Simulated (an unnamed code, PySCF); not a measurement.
Gas-phase reaction in SMILES: CC(C)(C)N[SiH3] + 5 [H][H] (H2) → 4 C (CH4) + N (NH3) + [SiH4] (SiH4)
Geometries: B3LYP-D3(BJ)/def2-TZVP minima from the unnamed code, one conformer each, not searched for the lowest. Frequencies are from the unnamed code or PySCF.

Property: energy of full hydrogenation (0 K, with B3LYP-D3(BJ) harmonic zero-point energies), in kcal/mol. Valence correlation only, unless marked. No spin-orbit coupling. Non-relativistic. CBS marks a two-point X^-3 extrapolation of the correlation energy; Hartree-Fock from the larger set. The bracket is a focal-point correction in the basis named.

```json
[
 {"level": "HF/aug-cc-pV(D+d)Z", "program": "unnamed code", "energy of full hydrogenation (kcal/mol)": "-69.2", "minus last row": "-26.5"},
 {"level": "RI-HF/aug-cc-pV(Q+d)Z", "program": "unnamed code", "energy of full hydrogenation (kcal/mol)": "-66.2", "minus last row": "-23.5"},
 {"level": "PBE0-D3(BJ)/def2-TZVP", "program": "unnamed code + dftd3", "energy of full hydrogenation (kcal/mol)": "-44.9", "minus last row": "-2.2"},
 {"level": "PBE0-D4/def2-TZVP", "program": "unnamed code + dftd4", "energy of full hydrogenation (kcal/mol)": "-44.7", "minus last row": "-2.0"},
 {"level": "CAM-B3LYP/def2-TZVPD", "program": "unnamed code", "energy of full hydrogenation (kcal/mol)": "-53.6", "minus last row": "-10.9"},
 {"level": "B2GP-PLYP-D3(BJ)/def2-TZVPD", "program": "unnamed code + dftd3", "energy of full hydrogenation (kcal/mol)": "-42.6", "minus last row": "0.1"},
 {"level": "CCSD(T)/6-31G", "program": "unnamed code", "energy of full hydrogenation (kcal/mol)": "-38.7", "minus last row": "4.0"},
 {"level": "CCSD(T) with core electrons (1s frozen past Ne)/cc-pwCVTZ", "program": "unnamed code", "energy of full hydrogenation (kcal/mol)": "-43.3", "minus last row": "-0.6"},
 {"level": "RI-MP2/CBS(cc-pV(T+d)Z,cc-pV(Q+d)Z)+[CCSD(T)-MP2]/cc-pV(D+d)Z", "program": "unnamed code", "energy of full hydrogenation (kcal/mol)": "-42.8", "minus last row": "-0.1"},
 {"level": "RI-MP2/CBS(aug-cc-pV(T+d)Z,aug-cc-pV(Q+d)Z)+[CCSD(T)-MP2]/aug-cc-pV(T+d)Z", "program": "unnamed code", "energy of full hydrogenation (kcal/mol)": "-42.7", "minus last row": "0.0"}
]
```
